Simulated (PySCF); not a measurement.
Gas-phase reaction: 4 BCl + 3 H2 → 2 BHCl2 + 2 BH2

Energies from PySCF, thermal terms from the rigid-rotor harmonic-oscillator model, ideal gas at 1 bar. † marks an energy on the PBE0/def2-TZVP geometry and frequencies; other levels use their own. MP2 freezes the core. Open shells (unrestricted): BH2 (multiplicity 2); the rest are closed-shell singlets. MP2 isn't extrapolated to the basis-set limit.

| level | ΔH°(298 K), kJ |
|---|---|
| HF/def2-TZVP† | -697 |
| M06-2X/def2-TZVP† | ___ |
| MP2/def2-SVP† | -685 |
| PBE/def2-SVP | ___ |
| PBE0/def2-QZVP† | ___ |
| PBE0/def2-TZVP | -690 |
| ωB97M-V/def2-TZVP† | -588 |

### Question
Some entries are withheld; supply them.

### Answer

- M06-2X/def2-TZVP†, ΔH°(298 K), kJ: -633
- PBE/def2-SVP, ΔH°(298 K), kJ: -680
- PBE0/def2-QZVP†, ΔH°(298 K), kJ: -691
